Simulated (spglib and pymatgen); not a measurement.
AgRh(SO₄)₂ in C2/m

Space group C2/m (No. 12); a = 8.082 Å, b = 5.198 Å, c = 7.514 Å, α = γ = 90.00°, β = 93.51°

| atom | site | symmetry | x | y | z |
|---|---|---|---|---|---|
| Ag | 2c | 2/m | 0.5000 | 0.5000 | 0.5000 |
| Rh | 2a | 2/m | 0.0000 | 0.0000 | 0.0000 |
| S | 4i | m | 0.3663 | 0.0000 | 0.2115 |
| O | 4i | m | 0.2923 | 0.0000 | 0.3827 |
| O | 8j | 1 | 0.4776 | 0.2368 | 0.2038 |
| O | 4i | m | 0.2521 | 0.0000 | 0.0482 |

**Question.** Describe the stacking of atomic layers parallel to (001) and the surface mesh of an ideal cut.

**Answer.** Surface mesh 4.805 Å × 4.805 Å, angle 114.5°, area 21.01 Å². The stacking repeats (up to a lateral shift) every 7.499 Å. Layers (atoms within 0.1 Å grouped), per mesh:

```
layer  height (Å)  atoms  gap to next (Å)
-----  ----------  -----  ---------------
1            0.00      O             0.88
2            0.88     Ag             0.88
3            1.76      O             1.32
4            3.08   S O2             1.19
5            4.27      O             0.36
6            4.63     Rh             0.36
7            4.99      O             1.19
8            6.18   O2 S             1.32
```

Structure: Materials Project mp-1214944, relaxed with DFT. Analysis: spglib and pymatgen, 0.01 Å.
